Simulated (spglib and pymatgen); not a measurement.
**ErFe3(BO3)4: one structure**

ErFe3(BO3)4: trigonal, a = 9.6170 Å, b = 9.6170 Å, c = 7.6469 Å, α = 90.00°, β = 90.00°, γ = 120.00°.

### Question
Compute d for (1 0 -1) and (131) and their interplanar angle.

### Answer
d(1 0 -1) = 5.633 Å, d(131) = 2.211 Å, angle between normals 76.4°; both lie in the zone [3 -2 3].

### Question
Give the spacings of the planes (-1 1 2) and (0 -1 3) and the angle between them.

### Answer
d(-1 1 2) = 3.475 Å, d(0 -1 3) = 2.437 Å, angle between normals 36.1°; both lie in the zone [531].

### Question
Compute d for (3 3 -2) and (2 -2 1) and their interplanar angle.

### Answer
d(3 3 -2) = 1.478 Å, d(2 -2 1) = 3.657 Å, angle between normals 100.7°; both lie in the zone [-1 -7 -12].

Coordinates from mp-1189650 of the Materials Project (computed, not measured). (spglib and pymatgen; tolerance 0.01 Å.)
